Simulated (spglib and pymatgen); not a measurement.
Space group F-43m (No. 216); a = b = c = 6.9449 Å, α = β = γ = 90.00°

| atom | site | symmetry | x | y | z |
|---|---|---|---|---|---|
| Y | 4a | -43m | 0.0000 | 0.0000 | 0.0000 |
| Mn | 4c | -43m | 0.2500 | 0.2500 | 0.2500 |
| Ni | 16e | .3m | 0.6242 | 0.6242 | 0.6242 |

All Ni atoms are moved by 0.15 Å along [110], the rest is kept.

Q: Which space group has the crystal after this change?

A: Monoclinic, point group m (order 2, from 24), Pearson symbol mS12. Geometry alone; nothing is said of energy. Sites in one of the equivalent settings:

Space group Cm (No. 8); a = 8.506 Å, b = 4.911 Å, c = 4.911 Å, α = 90.00°, β = 125.26°, γ = 90.00°

```csv
atom,site,symmetry,x,y,z
Y,2a,m,0.0000,0.0000,0.0000
Mn,2a,m,0.7500,0.5000,0.7500
Ni,4b,1,0.3758,0.2484,0.3452
Ni,2a,m,0.1242,0.5000,0.8421
Ni,2a,m,0.1242,0.5000,0.3452
```

Coordinates from mp-1077362 of the Materials Project (computed, not measured). Analysis: spglib and pymatgen, 0.01 Å.
